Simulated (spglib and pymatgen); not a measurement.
```cif
data_Se6Tb3Tl3
_chemical_formula_sum 'Tb3 Tl3 Se6'
_space_group_name_H-M_alt 'R-3m :H'
_space_group_IT_number 166
_space_group_name_Hall '-R 3 2"'
_cell_length_a 4.18259
_cell_length_b 4.18259
_cell_length_c 23.17723
_cell_angle_alpha 90.000
_cell_angle_beta 90.000
_cell_angle_gamma 120.000
loop_
_atom_site_label
_atom_site_type_symbol
_atom_site_symmetry_multiplicity
_atom_site_Wyckoff_symbol
_atom_site_fract_x
_atom_site_fract_y
_atom_site_fract_z
_atom_site_occupancy
Tb1 Tb 3 a 0.00000 0.00000 0.00000 1
Tl1 Tl 3 b 0.00000 0.00000 0.50000 1
Se1 Se 6 c 0.00000 0.00000 0.26501 1
```

Question: Compute the powder pattern for Cu Kα radiation (λ = 1.54184 Å).

Answer: Simulated powder pattern, Cu Kα, λ = 1.54184 Å (kinematic, ideal powder, no thermal factors, no anomalous dispersion; the 30 strongest lines at most, above 1 %, up to 2θ = 90°):

```json
[
 {"2θ (°)": "23.02", "d (Å)": "3.863", "I/Imax (%)": "11", "hkl": "(0006)"},
 {"2θ (°)": "24.88", "d (Å)": "3.579", "I/Imax (%)": "1.9", "hkl": "(1 0 -1 1)"},
 {"2θ (°)": "25.77", "d (Å)": "3.457", "I/Imax (%)": "21", "hkl": "(0 1 -1 2)"},
 {"2θ (°)": "29.07", "d (Å)": "3.071", "I/Imax (%)": "100", "hkl": "(1 0 -1 4)"},
 {"2θ (°)": "31.34", "d (Å)": "2.854", "I/Imax (%)": "4.3", "hkl": "(0 1 -1 5)"},
 {"2θ (°)": "34.84", "d (Å)": "2.575", "I/Imax (%)": "2.1", "hkl": "(0009)"},
 {"2θ (°)": "39.84", "d (Å)": "2.262", "I/Imax (%)": "38", "hkl": "(0 1 -1 8)"},
 {"2θ (°)": "43.26", "d (Å)": "2.091", "I/Imax (%)": "36", "hkl": "(1 1 -2 0)"},
 {"2θ (°)": "46.52", "d (Å)": "1.952", "I/Imax (%)": "7.9", "hkl": "(1 0 -1 10)"},
 {"2θ (°)": "47.05", "d (Å)": "1.931", "I/Imax (%)": "6.4", "hkl": "(0 0 0 12)"},
 {"2θ (°)": "49.57", "d (Å)": "1.839", "I/Imax (%)": "9.5", "hkl": "(1 1 -2 6)"},
 {"2θ (°)": "51.04", "d (Å)": "1.789", "I/Imax (%)": "3.6", "hkl": "(2 0 -2 2)"},
 {"2θ (°)": "52.97", "d (Å)": "1.729", "I/Imax (%)": "19", "hkl": "(0 2 -2 4)"},
 {"2θ (°)": "56.70", "d (Å)": "1.623", "I/Imax (%)": "3.2", "hkl": "(1 1 -2 9)"},
 {"2θ (°)": "57.63", "d (Å)": "1.600", "I/Imax (%)": "2.1", "hkl": "(1 0 -1 13)"},
 {"2θ (°)": "60.26", "d (Å)": "1.536", "I/Imax (%)": "11", "hkl": "(2 0 -2 8)"},
 {"2θ (°)": "61.59", "d (Å)": "1.506", "I/Imax (%)": "4.9", "hkl": "(0 1 -1 14)"},
 {"2θ (°)": "65.40", "d (Å)": "1.427", "I/Imax (%)": "2.9", "hkl": "(0 2 -2 10)"},
 {"2θ (°)": "65.82", "d (Å)": "1.419", "I/Imax (%)": "14", "hkl": "(1 1 -2 12)"},
 {"2θ (°)": "69.08", "d (Å)": "1.360", "I/Imax (%)": "3.0", "hkl": "(1 2 -3 2)"},
 {"2θ (°)": "69.94", "d (Å)": "1.345", "I/Imax (%)": "4.5", "hkl": "(1 0 -1 16)"},
 {"2θ (°)": "70.70", "d (Å)": "1.332", "I/Imax (%)": "16", "hkl": "(2 1 -3 4)"},
 {"2θ (°)": "77.04", "d (Å)": "1.238", "I/Imax (%)": "11", "hkl": "(1 2 -3 8)"},
 {"2θ (°)": "78.23", "d (Å)": "1.222", "I/Imax (%)": "2.5", "hkl": "(2 0 -2 14)"},
 {"2θ (°)": "79.36", "d (Å)": "1.207", "I/Imax (%)": "6.2", "hkl": "(3 0 -3 0)"},
 {"2θ (°)": "81.69", "d (Å)": "1.179", "I/Imax (%)": "3.2", "hkl": "(2 1 -3 10)"},
 {"2θ (°)": "83.97", "d (Å)": "1.152", "I/Imax (%)": "2.2", "hkl": "(3 0 -3 6)+(0 3 -3 6)"},
 {"2θ (°)": "85.92", "d (Å)": "1.131", "I/Imax (%)": "2.7", "hkl": "(0 2 -2 16)"},
 {"2θ (°)": "88.61", "d (Å)": "1.104", "I/Imax (%)": "1.8", "hkl": "(0 1 -1 20)"},
 {"2θ (°)": "89.35", "d (Å)": "1.096", "I/Imax (%)": "5.3", "hkl": "(1 1 -2 18)"}
]
```

Structure: Materials Project mp-569507, relaxed with DFT. Worked out with spglib and pymatgen to 0.01 Å.
